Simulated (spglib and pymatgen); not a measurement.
Simulated powder pattern, Co Kα, λ = 1.79026 Å (kinematic, ideal powder, no thermal factors, no anomalous dispersion; the 14 strongest lines at most, above 1 %, up to 2θ = 90°):

```json
[
 {"2θ (°)": "26.47", "I/Imax (%)": "49"},
 {"2θ (°)": "26.67", "I/Imax (%)": "66"},
 {"2θ (°)": "30.59", "I/Imax (%)": "80"},
 {"2θ (°)": "31.29", "I/Imax (%)": "100"},
 {"2θ (°)": "32.47", "I/Imax (%)": "73"},
 {"2θ (°)": "34.11", "I/Imax (%)": "38"},
 {"2θ (°)": "34.50", "I/Imax (%)": "84"},
 {"2θ (°)": "36.85", "I/Imax (%)": "41"},
 {"2θ (°)": "38.28", "I/Imax (%)": "56"},
 {"2θ (°)": "41.01", "I/Imax (%)": "40"},
 {"2θ (°)": "41.57", "I/Imax (%)": "25"},
 {"2θ (°)": "54.94", "I/Imax (%)": "36"},
 {"2θ (°)": "61.38", "I/Imax (%)": "37"},
 {"2θ (°)": "64.60", "I/Imax (%)": "25"}
]
```

### Question
To which candidate does the pattern belong?
A. CsPbBr3, Pnma (No. 62), a = 9.8455 Å, b = 4.6091 Å, c = 16.9508 Å, α = β = γ = 90.00°
B. Cs2ZnBr4, Pnma (No. 62), a = 10.2698 Å, b = 7.7623 Å, c = 13.5752 Å, α = β = γ = 90.00°
C. Cs3CdBr5, I4/mcm (No. 140), a = b = 9.6581 Å, c = 15.9712 Å, α = β = γ = 90.00°
D. Cs2ZnCl4, Pnma (No. 62), a = 9.7908 Å, b = 7.4126 Å, c = 13.0270 Å, α = β = γ = 90.00°

### Answer
B, Cs2ZnBr4, Pnma (No. 62), a = 10.2698 Å, b = 7.7623 Å, c = 13.5752 Å, α = β = γ = 90.00°

Other candidates: Cs2ZnCl4, DFT-relaxed, Materials Project mp-540578; Cs3CdBr5, DFT-relaxed, Materials Project mp-1188465; CsPbBr3, DFT-relaxed, Materials Project mp-567681.

The structure is the DFT-relaxed one (GGA, GGA+U or r2SCAN) of Materials Project entry mp-1193173. By spglib and pymatgen, symprec 0.01 Å.
